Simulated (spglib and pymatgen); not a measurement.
```cif
data_Cd8Fe16O32
_chemical_formula_sum 'Cd8 Fe16 O32'
_space_group_name_H-M_alt 'Fd-3m :1'
_space_group_IT_number 227
_space_group_name_Hall 'F 4d 2 3 -1d'
_cell_length_a 8.73582
_cell_length_b 8.73582
_cell_length_c 8.73582
_cell_angle_alpha 90.000
_cell_angle_beta 90.000
_cell_angle_gamma 90.000
loop_
_atom_site_label
_atom_site_type_symbol
_atom_site_symmetry_multiplicity
_atom_site_Wyckoff_symbol
_atom_site_fract_x
_atom_site_fract_y
_atom_site_fract_z
_atom_site_occupancy
Cd1 Cd 8 b 0.50000 0.50000 0.50000 1
Fe1 Fe 16 c 0.12500 0.12500 0.12500 1
O1 O 32 e 0.35782 0.35782 0.35782 1
```

Question: How many optical modes are there at Γ, of which symmetry, and which show in IR and Raman spectra?

Answer: Point group m-3m, 14 atoms in the primitive cell, 42 modes. Γ = A1g + Eg + T1g + 3T2g + 2A2u + 2Eu + 5T1u + 2T2u. Acoustic: T1u. IR active: 4T1u. Raman active: A1g + Eg + 3T2g. Silent: T1g + 2A2u + 2Eu + 2T2u. (Labels as in phonopy's character tables, standard setting.)

Structure: Materials Project mp-21333, relaxed with DFT. (spglib and pymatgen; tolerance 0.01 Å.)
